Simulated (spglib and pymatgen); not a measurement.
ErZnRh structure problem

Data:

```yaml
crystal:
  lattice:
    - [6.86065, 0.00000, 0.00000]
    - [0.00000, 3.95442, 0.00000]
    - [0.00000, 0.00000, 8.03668]
  atoms:
    - { symbol: Er, position: [0.54165, 0.25000, 0.68331] }
    - { symbol: Er, position: [0.45835, 0.75000, 0.31669] }
    - { symbol: Er, position: [0.95835, 0.75000, 0.18331] }
    - { symbol: Er, position: [0.04165, 0.25000, 0.81669] }
    - { symbol: Zn, position: [0.63449, 0.25000, 0.06313] }
    - { symbol: Zn, position: [0.36551, 0.75000, 0.93687] }
    - { symbol: Zn, position: [0.86551, 0.75000, 0.56313] }
    - { symbol: Zn, position: [0.13449, 0.25000, 0.43687] }
    - { symbol: Rh, position: [0.75253, 0.25000, 0.37561] }
    - { symbol: Rh, position: [0.24747, 0.75000, 0.62439] }
    - { symbol: Rh, position: [0.74747, 0.75000, 0.87561] }
    - { symbol: Rh, position: [0.25253, 0.25000, 0.12439] }
```

Question: What is the symmetry of this crystal? Give space group, standard cell and sites.

Answer: Orthorhombic, point group mmm, Pearson symbol oP12; the primitive cell holds 12 atoms. Sites, in one of the equivalent choices of origin:

Space group Pnma (No. 62); a = 6.861 Å, b = 3.954 Å, c = 8.037 Å, α = β = γ = 90.00°

| atom | site | symmetry | x | y | z |
|---|---|---|---|---|---|
| Er | 4c | .m. | 0.0416 | 0.2500 | 0.8167 |
| Zn | 4c | .m. | 0.1345 | 0.2500 | 0.4369 |
| Rh | 4c | .m. | 0.2525 | 0.2500 | 0.1244 |

Coordinates from mp-1212903 of the Materials Project (computed, not measured). By spglib and pymatgen, symprec 0.01 Å.
